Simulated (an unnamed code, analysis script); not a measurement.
**NiO: bilinear and biquadratic exchange by hand**

One moment of NiO, with its lattice images, was turned under a lock. Fix two constants from two angles, and predict a withheld one.

Main program and level: unnamed code; LDA with U = 6 eV on Ni d (ortho-atomic projectors), PAW set soft_1 (files made for PBE).

## Step 1: Set-up

Symmetry: Fm-3m, No. 225, cubic system. The conventional cell has a = 4.172 Å, b = 4.172 Å, c = 4.172 Å, α = 90.00°, β = 90.00°, γ = 90.00°. Nearest to Ni lie 6 O at 2.09 Å. Nearest to O lie 6 Ni at 2.09 Å. Farther neighbours and most contacts between anions are not listed.

The cell of this run holds 4 atoms, 2 of them with a starting moment; values «a cell» refer to the cell of the run in question.

## Step 2: One of the runs

input.yaml

```yaml
crystal:
  lattice:
    - [0.0, 2.0859016414, 2.0859016414]
    - [2.0859016414, 0.0, 2.0859016414]
    - [4.1718032828, 4.1718032828, 0.0]
  atoms:
    - { symbol: Ni, position: [0.0, 0.0, 0.0], spin: 1.6, spin_axis: [0.0, 0.0, 1.0] }
    - { symbol: Ni, position: [0.0, 0.0, 0.5], spin: 1.6, spin_axis: [0.0, 0.0, -1.0] }
    - { symbol: O, position: [0.5, 0.5, 0.25] }
    - { symbol: O, position: [0.5, 0.5, 0.75] }
kpoints:
  mp_grid: { grid: [8, 8, 4] }
hamiltonian:
  xc: lda
  hubbard:
    projectors: ortho-atomic
    sites: [{ species: Ni, l: d, u_eff: 6.0 }]
  pseudopotentials: { kind: paw, paw: { folder: soft_1 }, xc_functional: pbe }
scf:
  occupations: { method: fermi_dirac, width: 0.05 }
  max_iter: 120
  convergence: { dr2_threshold: 1.0e-08 }
basis:
  ecutwfc: 420.0
magnetization:
  noncollinear: true
magnetic_configurations:
  lock: { kind: ray, floor_fraction: 0.25 }
  seed: rotate
  angular_fan:
    site: 1
    rotation_axis: [0, 1, 0]
    angles_deg: [0, 30, 60, 90, 135, 180]
checkpoint:
  read: start
```

Run with:

```
> dft run input.yaml --threads 4 --pin off --max-ram 8192MiB --backend cpu --events-out ev --progress --plain --runs-dir out
```

Numbers of over 12 decimals in the logs are rounded to 6 here.

What it wrote:

```text
[...]
fan1.60                  converged     -12651.6020601                   +61.465     8.97e-4       6.81e-2      1    0     2
  fan1.90                  converged     -12651.5359689                  +127.477     2.67e-4       8.40e-2      1    0     2
  fan1.180                 converged     -12651.3846886                  +278.715    4.71e-16      9.42e-16      0    0     4
  no lower state was looked for behind 7 of the runs: none is made under a magnetisation constraint held to the close
[key lines of the parts left out:]
SCF converged after 2 iterations
Magnetization: |M| = 0.0000 μB,  M = (-0.0000, +0.0000, -0.0000) μB
Free energy (F): -12651.663404 eV
Fermi energy:    13.920036 eV
```

It took 3.8 min on 4 threads of Arm Neoverse V1, shared host; peak memory 0.76 GiB; 15 min of CPU time.

## Step 3: The energies

The batch turns atom 1 of the input (counted from 0, Ni) about y, from the antiferromagnetic reference. Energies are those of the cell, corrected to the locked directions.

| angle θ (°) | E (meV) | turned moment (μB) |
| --- | --- | --- |
| 0 | 0.00 | 1.600 |
| 30 | 16.07 | 1.604 |
| 60 | 61.46 | 1.615 |
| 90 | 127.48 | 1.633 |
| 135 | ? | 1.663 |
| 180 | 278.71 | 1.678 |

Wanted: E at 135°.

## Step 4: Two constants

A bilinear term goes as cos θ and a biquadratic one as cos²θ, so E(θ) = A (1 − cos θ) + B sin²θ. At 180° the sine vanishes: A = E(180°)/2 = 278.71/2 = 139.355 meV. At 90°, E = A + B, so B = 127.48 − (139.355) = -11.875 meV.

| θ (°) | from A and B (meV) | computed (meV) |
| --- | --- | --- |
| 30 | 15.70 | 16.07 |
| 60 | 60.77 | 61.46 |

At 135°: 139.355 × 1.7071 + (-11.875) × 0.5000 = 232.0 meV.

## Step 5: Summary of results

```yaml
a: 139 meV
b: -11.9 meV
predicted_at_135: 232 meV
computed_at_135: 231 meV
```

The two constants predict 232.0 meV, and the batch gave 231.0 meV. |B| is 8.5 % of |A|, so a Heisenberg term alone is not enough. A > 0: the reference is the lower of the two collinear ends. With two magnetic atoms a cell and E = −Σ J e·e over ordered pairs, A = 2 s J_sum with s = -1 for the reference, so the couplings of one atom to all images of the other sum to -69.7 meV. Couplings of the turned atom to its own images don't enter, and spin–orbit coupling is switched off. The reference is the best of 2 collinear starts, and the real order can be another.

[Logs and program files are shortened in this print: banners, set-up blocks, solver, clock and traceback lines can be left out without a mark of their own.]

[Logs are printed without paths, hosts, clocks, repeated set-up lines and the standing remarks that a program may print on its own settings, such as how far it seeks lower states.]

[Hosts, paths, dates, database ids (printed as entryN), source tags and the programs' standing remarks are cut or masked in the printed files.]
